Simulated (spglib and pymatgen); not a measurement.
```yaml
crystal:
  lattice:
    - [6.29812, -1.86728, 0.00000]
    - [6.29812, 1.86728, 0.00000]
    - [-2.87059, 0.00000, 11.07135]
  atoms:
    - { symbol: Tm, position: [0.00000, 0.00000, 0.00000] }
    - { symbol: Tm, position: [0.88835, 0.88835, 0.57832] }
    - { symbol: Tm, position: [0.11165, 0.11165, 0.42168] }
    - { symbol: Tm, position: [0.70004, 0.70004, 0.81290] }
    - { symbol: Tm, position: [0.29996, 0.29996, 0.18710] }
    - { symbol: S, position: [0.50000, 0.50000, 0.50000] }
    - { symbol: S, position: [0.34118, 0.34118, 0.94852] }
    - { symbol: S, position: [0.65882, 0.65882, 0.05148] }
    - { symbol: S, position: [0.04102, 0.04102, 0.78522] }
    - { symbol: S, position: [0.95898, 0.95898, 0.21478] }
    - { symbol: S, position: [0.74101, 0.74101, 0.35332] }
    - { symbol: S, position: [0.25899, 0.25899, 0.64668] }
```

Problem. Give the reciprocal lattice vectors (with 2π) and the volume of the Brillouin zone.

Solution. rows in 1/Å:
```
 0.4988  -1.6824   0.1293
 0.4988   1.6824   0.1293
 0.0000   0.0000   0.5675
```

Zone volume 0.9526 Å⁻³.

Problem. Reduce the Γ-centred 6×6×2 Monkhorst–Pack mesh by symmetry and time reversal: how many points are left?

Solution. 26 of 72.

The structure is the DFT-relaxed one (GGA, GGA+U or r2SCAN) of Materials Project entry mp-1102847. (spglib and pymatgen; tolerance 0.01 Å.)
